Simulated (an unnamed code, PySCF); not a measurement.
Isomers of C2H2Cl2: 1 is Cl/C=C\Cl, 2 is ClC(Cl)=C; one conformer of each (the lowest of an xTB search), B3LYP-D3(BJ)/def2-TZVP minima.
Isomer 1 (charge 0, multiplicity 1):
```xyz
6

Cl     1.72492     1.14267     0.05111
C      0.65085    -0.20103     0.01349
C     -0.67089    -0.11760    -0.01688
Cl    -1.56815     1.35055    -0.02454
H      1.14072    -1.16362     0.01619
H     -1.27745    -1.01097    -0.03936
```
Isomer 2 (charge 0, multiplicity 1):
| atom | x (Å) | y (Å) | z (Å) |
|---|---|---|---|
| C | -0.5891 | -0.2309 | 0.4766 |
| C | 0.3943 | 0.1545 | -0.3190 |
| Cl | 1.0340 | -0.8492 | -1.5766 |
| Cl | 1.1523 | 1.7062 | -0.1922 |
| H | -0.9579 | 0.4276 | 1.2487 |
| H | -1.0336 | -1.2082 | 0.3625 |

No zero-point or thermal terms.

Correlated levels freeze the cores. CBS: X⁻³ extrapolation of the correlation energy, Hartree–Fock from the larger set.

Run with the unnamed code (Gaussian basis) for Hartree–Fock, density functionals and correlated methods; PySCF for the dispersion terms. Each number belongs to the level named beside it.

PBE/def2-TZVPP gives 5.4 kJ/mol for the electronic energy of isomer 2 less that of isomer 1.

Problem. Where do these levels fall relative to PBE: PBE-D3(BJ)/def2-TZVPP, r2SCAN/def2-TZVPP, PBE0/def2-TZVPP, wB97M-V/def2-TZVPP, B2PLYP/def2-TZVPP, MP2/CBS(cc-pV(T+d)Z, cc-pV(Q+d)Z), CCSD(T)/CBS(cc-pV(T+d)Z, cc-pV(Q+d)Z).

Solution. PBE-D3(BJ)/def2-TZVPP -0.2; r2SCAN/def2-TZVPP -0.5; PBE0/def2-TZVPP 1.1; wB97M-V/def2-TZVPP -0.6; B2PLYP/def2-TZVPP 0.2; MP2/CBS(cc-pV(T+d)Z, cc-pV(Q+d)Z) -1.4; CCSD(T)/CBS(cc-pV(T+d)Z, cc-pV(Q+d)Z) -0.3 kJ/mol. 2 of 7 lie above PBE; the widest gap is to MP2/CBS(cc-pV(T+d)Z, cc-pV(Q+d)Z).

The unnamed code is a program for electronic structure.
